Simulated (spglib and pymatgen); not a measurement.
This cell was written in a non-standard basis with a shifted origin.

```
CELL_PARAMETERS angstrom
      0.00000    12.22203     0.00000
      4.27138     0.00000     4.71707
      2.13569     6.11102     0.00000
ATOMIC_POSITIONS crystal
  Cl 0.54192 0.14888 0.98471
  Cl 0.32892 0.64888 0.98471
  Tl 0.29857 0.14888 0.98471
  Tl 0.57227 0.64888 0.98471
```

Problem. Find the space group, the conventional cell and the occupied Wyckoff positions.

Solution. Orthorhombic, point group mmm, Pearson symbol oS8; the primitive cell holds 4 atoms. Sites, in one of the equivalent choices of origin:

Space group Cmcm (No. 63); a = 4.271 Å, b = 12.222 Å, c = 4.717 Å, α = β = γ = 90.00°

```tsv
atom	site	symmetry	x	y	z
Tl	4c	m2m	0.0000	0.3869	0.2500
Cl	4c	m2m	0.0000	0.1435	0.2500
```

The structure is the DFT-relaxed one (GGA, GGA+U or r2SCAN) of Materials Project entry mp-571079. (spglib and pymatgen; tolerance 0.01 Å.)
